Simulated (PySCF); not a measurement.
Gas-phase reaction: 2 SiCl2F2 + 2 SiCl3 + Cl2 → 4 SiCl3F

Method: PySCF energies plus ideal-gas RRHO corrections (1 bar). † marks an energy on the PBE0/def2-TZVP geometry and frequencies; other levels use their own. MP2 and CCSD(T) freeze the core. Open shells (unrestricted): SiCl3 (multiplicity 2); the rest are closed-shell singlets. MP2 isn't extrapolated to the basis-set limit. CCSD(T) isn't extrapolated to the basis-set limit.

| level | ΔH°(298 K), kJ |
|---|---|
| BLYP/def2-TZVP† | -577 |
| CCSD(T)/def2-SVP† | [?] |
| HF/def2-TZVP† | [?] |
| M06-2X/def2-TZVP† | -649 |
| MP2/def2-TZVPP† | -698 |
| PBE0/def2-TZVP | -635 |
| LDA/def2-TZVP† | [?] |
| ωB97M-V/def2-TZVP† | [?] |
| ωB97X-V/def2-TZVP† | -681 |

Problem. Complete the blanks.

Solution. 
- CCSD(T)/def2-SVP†, ΔH°(298 K), kJ: -672
- HF/def2-TZVP†, ΔH°(298 K), kJ: -601
- LDA/def2-TZVP†, ΔH°(298 K), kJ: -666
- ωB97M-V/def2-TZVP†, ΔH°(298 K), kJ: -684
